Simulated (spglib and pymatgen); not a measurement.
**ZrPt in Cmcm**

Space group Cmcm (No. 63); a = 3.4333 Å, b = 10.4068 Å, c = 4.2824 Å, α = 90.00°, β = 90.00°, γ = 90.00°

| atom | site | symmetry | x | y | z |
|---|---|---|---|---|---|
| Zr | 4c | m2m | 0.0000 | 0.1412 | 0.7500 |
| Pt | 4c | m2m | 0.0000 | 0.5923 | 0.2500 |

Task: List all atoms of the conventional cell.

Result: 8 atoms, in fractional coordinates:

```
atom       x       y       z
----  ------  ------  ------
Zr    0.0000  0.1412  0.7500
Zr    0.0000  0.8588  0.2500
Zr    0.5000  0.3588  0.2500
Zr    0.5000  0.6412  0.7500
Pt    0.0000  0.4077  0.7500
Pt    0.0000  0.5923  0.2500
Pt    0.5000  0.0923  0.2500
Pt    0.5000  0.9077  0.7500
```

Coordinates from mp-1065995 of the Materials Project (computed, not measured). Analysis: spglib and pymatgen, 0.01 Å.
